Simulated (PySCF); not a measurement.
CH3BrCl2Si, SMILES C[Si](Cl)(Cl)Br.

Geometry optimised at TPSSh-D3(BJ)/def2-SVP.

All values below come from ωB97X/def2-TZVP (PySCF).

Symmetry labels are those of the subgroup Cs that the program uses (full group Cs).

Computed valence orbital energies around the gap with their symmetry:
```json
[
 {"orbital": "HOMO−7", "symmetry": "A'", "energy (eV)": "-13.92"},
 {"orbital": "HOMO−6", "symmetry": "A'", "energy (eV)": "-13.65"},
 {"orbital": "HOMO−5", "symmetry": "A'", "energy (eV)": "-12.41"},
 {"orbital": "HOMO−4", "symmetry": "A\"", "energy (eV)": "-12.37"},
 {"orbital": "HOMO−3", "symmetry": "A\"", "energy (eV)": "-11.87"},
 {"orbital": "HOMO−2", "symmetry": "A'", "energy (eV)": "-11.67"},
 {"orbital": "HOMO−1", "symmetry": "A'", "energy (eV)": "-11.19"},
 {"orbital": "HOMO", "symmetry": "A\"", "energy (eV)": "-11.10"},
 {"orbital": "LUMO", "symmetry": "A'", "energy (eV)": "1.78"},
 {"orbital": "LUMO+1", "symmetry": "A\"", "energy (eV)": "2.86"},
 {"orbital": "LUMO+2", "symmetry": "A'", "energy (eV)": "2.88"},
 {"orbital": "LUMO+3", "symmetry": "A'", "energy (eV)": "3.09"}
]
```
